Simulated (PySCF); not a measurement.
Gas-phase reaction: Si₂O₂ = 2 Si + 2 O

Method: PySCF energies plus ideal-gas RRHO corrections (1 bar). † marks an energy on the PBE0/def2-TZVP geometry and frequencies; other levels use their own. MP2 freezes the core. 6-31G* has spherical d functions here. Open shells (unrestricted): Si (multiplicity 3), O (multiplicity 3); the rest are closed-shell singlets. Spin-orbit splitting is ignored; it lowers the true energy and changes the entropy of Si, O. B3LYP is the form with VWN-RPA correlation. Si₂O₂: computed as isolated molecules; such fragments, hydroxides, amides, oligomers or adducts are transient or little studied in the gas. MP2 isn't extrapolated to the basis-set limit.

MP2/def2-TZVPP† gives ΔH°(298 K) = 1842 kJ.

**Question.** What do M06-2X/def2-TZVP†, HF/def2-TZVP†, B3LYP/6-31G* give?

**Answer.** M06-2X/def2-TZVP†: 1845 kJ; HF/def2-TZVP†: 1173 kJ; B3LYP/6-31G*: 1703 kJ. For scale, ΔH°(298 K) is 1842 kJ at this level, 1842 kJ at ωB97M-V/def2-TZVP†, and runs from 1094 to 2560 kJ over the 20 levels computed.
